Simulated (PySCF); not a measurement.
Gas-phase reaction: 4 C3H6 (propylene) + 3 C3H8O (1-propanol) ⇌ 3 CH3C(CH3)2CH3 + 3 CH3CHO (ethanal)

Method: PySCF energies (xtb for GFN2) plus ideal-gas RRHO corrections (1 bar). Table values come from the NASA 1993 polynomials. † marks an energy on the PBE0/def2-TZVP geometry and frequencies; other levels use their own. CCSD(T) freezes the core. 6-31G* has spherical d functions here. All species are closed-shell singlets. B3LYP is the form with VWN-RPA correlation. CCSD(T) isn't extrapolated to the basis-set limit. The table's entry may be an old estimate for C3H8O (1-propanol), CH3C(CH3)2CH3 (not checked at source).

```tsv
level	ΔH°(298 K), kJ
table	-312.8
B3LYP/def2-TZVP†	[?]
BLYP/def2-TZVP†	-255.1
CCSD(T)/def2-SVP†	[?]
GFN2-xTB	-337.8
HF/6-31G*	-353.4
M06-2X/def2-TZVP†	-309.9
PBE/def2-TZVP†	[?]
PBE0/def2-TZVP	-316.3
LDA/def2-TZVP†	[?]
ωB97X-V/def2-TZVP†	-352.9
```

### Question
Some entries are withheld; supply them.

### Answer

- B3LYP/def2-TZVP†, ΔH°(298 K), kJ: -271.4
- CCSD(T)/def2-SVP†, ΔH°(298 K), kJ: -380.0
- PBE/def2-TZVP†, ΔH°(298 K), kJ: -307.9
- LDA/def2-TZVP†, ΔH°(298 K), kJ: -360.0
